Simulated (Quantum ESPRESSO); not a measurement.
Troubleshooting Quantum ESPRESSO: a failed run on a (001) slab of CdSe (cut from a parent of space group no. 186; 4 atoms in the cell). The aim is a self-consistent single point with DFT, PBE, plane waves, GBRV 1.5 ultrasoft (PBE) pseudopotentials.

Cell that was meant: a = 4.2574 Å, b = 4.2574 Å, c = 20.2104 Å, α = 90.00°, β = 90.00°, γ = 120.00°.

Part of the input:

```fortran
   ecutwfc = 40
   ecutrho = 200
   occupations = 'smearing'
   smearing = fermi-dirac
   degauss = 0.0036749
/
&electrons
```

Output, abridged:

```
     This program is part of the open-source Quantum ESPRESSO suite
     for quantum simulation of materials; please cite

 %%%%%%%%%%%%%%%%%%%%%%%%%%%%%%%%%%%%%%%%%%%%%%%%%%%%%%%%%%%%%%%%%%%%%%%%%%%%%%
     Error in routine  read_namelists (1):
      bad line in namelist &system: "   degauss = 0.0036749" (error could be in the previous line)
 %%%%%%%%%%%%%%%%%%%%%%%%%%%%%%%%%%%%%%%%%%%%%%%%%%%%%%%%%%%%%%%%%%%%%%%%%%%%%%

     stopping ...
```

### Question
From the messages shown, name the fault and mend the input.

### Answer
The fault is a string without quotes in a namelist. Fortran namelists need character values in quotes. To fix it, quote the value. The program stopped before any SCF iteration.

An input that runs soundly differs in these lines (not the only fix; some lines may just follow from the change or write a value another way):
```diff
-   smearing = fermi-dirac
+   smearing = 'fermi-dirac'
```

With that input, the run converged in 24 iterations: free energy E − TS -4307.0585 eV; Fermi level (on the code's own zero) -1.52 eV; pressure averaged over the cell with its vacuum -0.20 GPa; largest force (vector length) 1.021 eV/Å (DFT, PBE, plane waves, GBRV 1.5 ultrasoft (PBE) pseudopotentials).

On the sound input: the starting cell comes from a database of computed structures (which also holds hypothetical and non-ambient phases and stackings), without a prior relaxation at this level. The slab is cut from that crystal, and its faces are unrelaxed. Its lattice was rescaled in the plane by a random factor within 2.5 % of one. Spin polarisation is off, though cut faces can carry moments; the slab shows no gap. The two faces of this cut differ, and no dipole correction was used. Forces in this geometry exceed 1 eV/Å.
